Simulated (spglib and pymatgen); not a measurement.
Lu₂MgS₄ structure problem

This cell was written in a non-standard basis with a shifted origin.

```
Lu2MgS4
1.0
   -4.58717    -4.44536     4.35164
    7.12823    -2.39080    -1.79233
    1.55893    -0.97962     7.50668
Lu Mg S
4 2 8
Cartesian
 -0.29869  -2.68027   6.90565
  0.19238  -5.60854   4.43197
 -1.07815  -2.19046   3.15231
 -3.37174  -4.41314   5.32813
  3.32633  -2.34302   4.20728
  3.20453  -5.40831   7.81169
  5.54421  -4.68521   7.42017
 -0.38021  -5.69558  10.60356
 -1.19703  -5.18230   6.67036
  4.72156  -4.31881   3.65969
  1.80930  -3.43252   8.35928
  2.32390  -6.50111   5.76706
  0.98665  -3.06613   4.59880
  3.14072  -7.01440   9.70026
```

**Question.** What is the symmetry of this crystal? Give space group, standard cell and sites.

**Answer.** Cubic, point group m-3m, Pearson symbol cF56, spinel structure; the primitive cell holds 14 atoms. Sites, in one of the equivalent choices of origin:

Space group Fd-3m, origin choice 1 (No. 227); a = 10.931 Å, b = 10.931 Å, c = 10.931 Å, α = 90.00°, β = 90.00°, γ = 90.00°

```
atom  site  symmetry       x       y       z
----  ----  --------  ------  ------  ------
Mg      8b      -43m  0.5000  0.5000  0.5000
Lu     16c      .-3m  0.1250  0.1250  0.1250
S      32e       .3m  0.3690  0.3690  0.3690
```

Coordinates from mp-14304 of the Materials Project (computed, not measured). Worked out with spglib and pymatgen to 0.01 Å.
